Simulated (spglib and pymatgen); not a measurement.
Dy2Ga8Fe in P4/mmm

```cif
data_Dy2FeGa8
_chemical_formula_sum 'Dy2 Ga8 Fe1'
_space_group_name_H-M_alt 'P4/mmm'
_space_group_IT_number 123
_space_group_name_Hall '-P 4 2'
_cell_length_a 4.26392
_cell_length_b 4.26392
_cell_length_c 11.16460
_cell_angle_alpha 90.000
_cell_angle_beta 90.000
_cell_angle_gamma 90.000
loop_
_atom_site_label
_atom_site_type_symbol
_atom_site_symmetry_multiplicity
_atom_site_Wyckoff_symbol
_atom_site_fract_x
_atom_site_fract_y
_atom_site_fract_z
_atom_site_occupancy
Dy1 Dy 2 g 0.00000 0.00000 0.30344 1
Ga1 Ga 4 i 0.00000 0.50000 0.11432 1
Ga2 Ga 2 e 0.00000 0.50000 0.50000 1
Ga3 Ga 2 h 0.50000 0.50000 0.30201 1
Fe1 Fe 1 a 0.00000 0.00000 0.00000 1
```

Task: How many optical modes are there at Γ, of which symmetry, and which show in IR and Raman spectra?

Result: Point group 4/mmm, 11 atoms in the primitive cell, 33 modes. Γ = 3A1g + B1g + 4Eg + 5A2u + 2B2u + 7Eu. Acoustic: A2u + Eu. IR active: 4A2u + 6Eu. Raman active: 3A1g + B1g + 4Eg. Silent: 2B2u. (Labels as in phonopy's character tables, standard setting.)…

Structure: Materials Project mp-1102259, relaxed with DFT. Worked out with spglib and pymatgen to 0.01 Å.
